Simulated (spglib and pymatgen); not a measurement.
An unreduced description of a crystal follows.

```
CELL_PARAMETERS angstrom
      0.49289    -4.74754    -2.91826
      6.99791    -1.14667     3.04738
     -2.37419    -2.55554     4.49042
ATOMIC_POSITIONS crystal
  Ca 0.70387 0.21446 0.39251
  Ca 0.19067 0.21446 0.87041
  Ca 0.23307 0.71446 0.99141
  Ca 0.71987 0.71446 0.46931
  Mn 0.21187 0.96446 0.43091
  Mn 0.21187 0.46446 0.43091
  O  0.12867 0.71446 0.39411
  O  0.89227 0.41316 0.65161
  O  0.01427 0.01346 0.13371
  O  0.01427 0.41546 0.13371
  O  0.53147 0.51576 0.21021
  O  0.89227 0.01576 0.65161
  O  0.53147 0.91316 0.21021
  O  0.40947 0.91546 0.72811
  O  0.81707 0.71446 0.89011
  O  0.40947 0.51346 0.72811
  O  0.29507 0.21446 0.46771
  O  0.60667 0.21446 0.97171
  Sb 0.71187 0.96446 0.93091
  Sb 0.71187 0.46446 0.93091
```

Find the space group, the conventional cell and the occupied Wyckoff positions.

Monoclinic, point group 2/m, Pearson symbol mP20; the primitive cell holds 20 atoms. Sites, in one of the equivalent choices of origin:

Space group P2₁/m (No. 11); a = 5.5945 Å, b = 7.7183 Å, c = 5.6861 Å, α = γ = 90.00°, β = 93.86°

| atom | site | symmetry | x | y | z |
|---|---|---|---|---|---|
| Ca | 2e | m | 0.0212 | 0.2500 | 0.5605 |
| Ca | 2e | m | 0.5080 | 0.2500 | 0.0384 |
| Mn | 2a | -1 | 0.0000 | 0.0000 | 0.0000 |
| Sb | 2d | -1 | 0.5000 | 0.5000 | 0.5000 |
| O | 2e | m | 0.6052 | 0.2500 | 0.4592 |
| O | 2e | m | 0.0832 | 0.7500 | 0.0368 |
| O | 4f | 1 | 0.1976 | 0.0490 | 0.2972 |
| O | 4f | 1 | 0.3196 | 0.0513 | 0.7793 |

Coordinates from mp-557843 of the Materials Project (computed, not measured). By spglib and pymatgen, symprec 0.01 Å.
